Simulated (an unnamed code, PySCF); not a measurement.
Breaking a bond: CH, doublet.

Methods: NEVPT4(SD) = FIC NEVPT4(SD) on CASSCF(5,5)/def2-TZVP, frozen core in the unnamed code; UHF/LANL2DZ = PySCF with unrestricted Hartree-Fock/LANL2DZ; ROCCSD(T) = CCSD(T) on ROHF/def2-TZVP, frozen core run with the unnamed code; UKS-B3LYP/LANL2DZ = unrestricted B3LYP/LANL2DZ (PySCF); MRCISD+Q = unnamed code with FIC MRCISD+Q on CASSCF(5,5)/def2-TZVP, frozen core.

Energies are in kcal/mol, each relative to the lowest point of its own curve near equilibrium.

```tsv
R / Å	NEVPT4(SD)	UHF/LANL2DZ	ROCCSD(T)	UKS-B3LYP/LANL2DZ	MRCISD+Q
0.89	28.8	28.6	28.7	___	28.7
0.94	15.9	15.3	15.8	19.5	15.8
1.02	4.3	3.6	4.2	6.2	4.2
1.05	2.0	1.5	2.0	___	2.0
1.09	0.4	0.1	0.4	1.1	0.4
1.13	0.0	0.0	0.0	0.1	0.0
1.16	0.4	0.6	0.4	0.0	0.4
1.20	1.5	2.2	1.6	0.6	1.6
1.25	3.9	5.1	4.0	2.4	4.0
1.30	7.0	___	7.1	4.9	7.1
1.40	14.4	17.3	14.6	___	14.6
1.52	24.3	28.0	24.7	20.9	24.6
1.70	38.8	39.2	39.4	35.7	39.2
1.89	51.9	___	52.7	50.3	52.3
2.00	58.1	46.5	59.1	57.0	58.5
2.26	68.5	48.4	—	67.5	69.0
2.48	73.5	49.0	—	72.3	74.0
2.75	76.5	___	—	75.4	77.1
3.04	77.9	49.4	—	77.0	78.5
3.39	78.5	49.4	—	77.9	79.1
3.96	78.8	49.5	—	78.5	79.4
4.55	78.8	49.6	—	78.7	79.4
```

Question: Complete the blanks.

Answer: 
- 0.89, UKS-B3LYP/LANL2DZ: 33.6
- 1.05, UKS-B3LYP/LANL2DZ: 3.5
- 1.30, UHF/LANL2DZ: 8.7
- 1.40, UKS-B3LYP/LANL2DZ: 11.5
- 1.89, UHF/LANL2DZ: 44.8
- 2.75, UHF/LANL2DZ: 49.3

Dashes: no converged value, or the column stops at the first point that the program doubted or that broke a chosen test of continuity, which isn't proof of a fault.

The unrestricted determinant behind UHF/LANL2DZ is spin-contaminated at 0.89 to 4.55 Å (<S²> up to 1.8, against 0.75 for a pure doublet). The T1 diagnostic of CCSD on the restricted reference of ROCCSD(T) exceeds 0.045 at 1.89 to 2.26 Å. The unrestricted determinant behind UKS-B3LYP/LANL2DZ is spin-contaminated at 0.89 to 1.02, 1.89 to 4.55 Å (<S²> up to 1.8, against 0.75 for a pure doublet).
